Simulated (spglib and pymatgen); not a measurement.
# Lu6MnSb2 in P-62m

Space group P-62m (No. 189); a = b = 7.9224 Å, c = 4.2474 Å, α = β = 90.00°, γ = 120.00°

```csv
atom,site,symmetry,x,y,z
Lu,3g,m2m,0.7630,0.7630,0.5000
Lu,3f,m2m,0.0000,0.6041,0.0000
Mn,1a,-62m,0.0000,0.0000,0.0000
Sb,2d,-6..,0.3333,0.6667,0.5000
```

**Question.** Do the factor-group analysis of the Γ-point phonons.

**Answer.** Point group -6m2, 9 atoms in the primitive cell, 27 modes. Γ = 2A1' + 2A2' + 7E' + A1'' + 4A2'' + 2E''. Acoustic: E' + A2''. IR active: 6E' + 3A2''. Raman active: 2A1' + 6E' + 2E''. Silent: 2A2' + A1''. (Labels as in phonopy's character tables, standard setting.)

The structure is the DFT-relaxed one (GGA, GGA+U or r2SCAN) of Materials Project entry mp-1206042. Analysis: spglib and pymatgen, 0.01 Å.
